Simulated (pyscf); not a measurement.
7 gas-phase steps of one pattern: four-centre exchange on the singlet surface, Br–H + Ge–S or Cl–H + Ge–O or F–H + O–Si broken and Br–Ge + H–S or Cl–Ge + H–O or F–Si + H–O formed. Single points on ωB97X-D3(BJ)/def2-SVP structures (PySCF, gas phase). Electronic energies in kcal/mol, from the separated reactants; ΔE‡ and ΔE at ωB97M-D3(BJ)/def2-TZVP. Rows were drawn at random from the steps of this pattern with a verified saddle, stable references and no exit in the data more than 5 kcal/mol lower.

```csv
row,step,ΔE,ΔE‡
1,F–CH(F)–O–SiH₃ (SMILES FC(F)O[SiH3]) + HF (SMILES F) → HO–CH(F)–F (SMILES OC(F)F) + F–SiH₃ (SMILES F[SiH3]),-12.4,21.2
2,H₃Ge–O–GeH₃ (SMILES [GeH3][O][GeH3]) + HCl (SMILES Cl) -> Cl–GeH₃ (SMILES [Cl][GeH3]) + HO–GeH₃ (SMILES [OH][GeH3]),-10.0,6.2
3,H₃Si–O–GeH₃ (SMILES [SiH3][O][GeH3]) + HCl (SMILES Cl) → HO–SiH₃ (SMILES O[SiH3]) + Cl–GeH₃ (SMILES [Cl][GeH3]),-8.6,12.3
4,H₃Ge–S–GeH₃ (SMILES [GeH3][S][GeH3]) + HBr (SMILES Br) -> H₃Ge–Br (SMILES [GeH3][Br]) + HS–GeH₃ (SMILES [SH][GeH3]),-7.7,20.6
5,HO–SiH₂–O–SiH₃ (SMILES O[SiH2]O[SiH3]) + HF (SMILES F) → HO–SiH₂–F (SMILES O[SiH2]F) + HO–SiH₃ (SMILES O[SiH3]),-6.8,?
6,H₃Si–O–SiH₃ (SMILES [SiH3]O[SiH3]) + HF (SMILES F) → F–SiH₃ (SMILES F[SiH3]) + HO–SiH₃ (SMILES O[SiH3]),-6.5,17.8
7,HCl (SMILES Cl) + HO–GeH(Cl)–Cl (SMILES [OH][GeH]([Cl])[Cl]) -> Cl–GeH(Cl)–Cl (SMILES [Cl][GeH]([Cl])[Cl]) + H₂O (SMILES O),-6.2,12.3
```

From a straight line through the complete rows, estimate the missing barrier and say how far the line can be trusted.

Over the 6 complete rows the means are -8.6 (ΔE) and 15.1 (ΔE‡); least squares gives b = -0.25 and a = 12.9 kcal/mol, with residuals of 5.3 kcal/mol (root mean square; largest 9.2, row 2). For row 5: 12.9 + -0.25 × (-6.8) = 14.6 kcal/mol. The computed barrier is 15.5 kcal/mol, 0.9 over the line. The scatter is large against the spread of the barriers, so the line says little here. Each barrier is that of the saddle found. Elements up to Kr have no core potential and no relativistic terms here.
